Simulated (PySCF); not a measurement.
Te(Cl)(SeH) (ClHSeTe), SMILES [Te]([SeH])Cl. Atoms are numbered in the order given.

```xyz
4

Te     0.4793    -0.0299     0.6996
Cl     1.3573    -1.7509    -0.7047
Se    -1.3410     0.9214    -0.7095
H     -2.4047    -0.0072    -0.2783
```

Geometry: PBE0-D3(BJ)/def2-SVP. The def2 effective core potentials stand for the cores of Te; spin–orbit coupling is left out. Other conformers were not sampled.

All values below come from TDA-M06-2X/def2-SVPD run with PySCF.

Vertical excitations. The molecule is in vacuum.

Question: List the lowest excited states. (An estimate is asked for; the answer gives what the named calculation found.)

Answer: 
```json
[
 {"state": "S1", "energy (eV)": "2.70", "λ (nm)": "459", "f": "0.000", "main pairs": "HOMO→LUMO 89 %"},
 {"state": "S2", "energy (eV)": "3.30", "λ (nm)": "375", "f": "0.001", "main pairs": "HOMO→LUMO+1 87 %"},
 {"state": "S3", "energy (eV)": "4.17", "λ (nm)": "297", "f": "0.009", "main pairs": "HOMO−1→LUMO+1 55 %, HOMO−1→LUMO 40 %"},
 {"state": "S4", "energy (eV)": "4.75", "λ (nm)": "261", "f": "0.028", "main pairs": "HOMO−1→LUMO 49 %, HOMO−1→LUMO+1 38 %, HOMO−2→LUMO+1 9 %"},
 {"state": "S5", "energy (eV)": "4.87", "λ (nm)": "255", "f": "0.012", "main pairs": "HOMO−2→LUMO 86 %"},
 {"state": "S6", "energy (eV)": "5.52", "λ (nm)": "225", "f": "0.001", "main pairs": "HOMO−3→LUMO 74 %, HOMO→LUMO+2 17 %"},
 {"state": "S7", "energy (eV)": "5.65", "λ (nm)": "220", "f": "0.014", "main pairs": "HOMO→LUMO+2 70 %, HOMO−3→LUMO 17 %"},
 {"state": "S8", "energy (eV)": "5.91", "λ (nm)": "210", "f": "0.014", "main pairs": "HOMO−1→LUMO+2 82 %"},
 {"state": "S9", "energy (eV)": "6.18", "λ (nm)": "201", "f": "0.087", "main pairs": "HOMO−4→LUMO 54 %, HOMO−2→LUMO+1 27 %"},
 {"state": "S10", "energy (eV)": "6.39", "λ (nm)": "194", "f": "0.074", "main pairs": "HOMO→LUMO+3 56 %, HOMO−4→LUMO 15 %, HOMO−2→LUMO+1 9 %"},
 {"state": "T1", "energy (eV)": "2.00", "λ (nm)": "620", "f": "0", "main pairs": "HOMO→LUMO 92 %"},
 {"state": "T2", "energy (eV)": "2.74", "λ (nm)": "452", "f": "0", "main pairs": "HOMO→LUMO+1 89 %"},
 {"state": "T3", "energy (eV)": "3.65", "λ (nm)": "340", "f": "0", "main pairs": "HOMO−1→LUMO 57 %, HOMO−1→LUMO+1 39 %"},
 {"state": "T4", "energy (eV)": "4.11", "λ (nm)": "301", "f": "0", "main pairs": "HOMO−1→LUMO+1 50 %, HOMO−1→LUMO 34 %"}
]
```
Triplets are in the Tamm–Dancoff approximation.
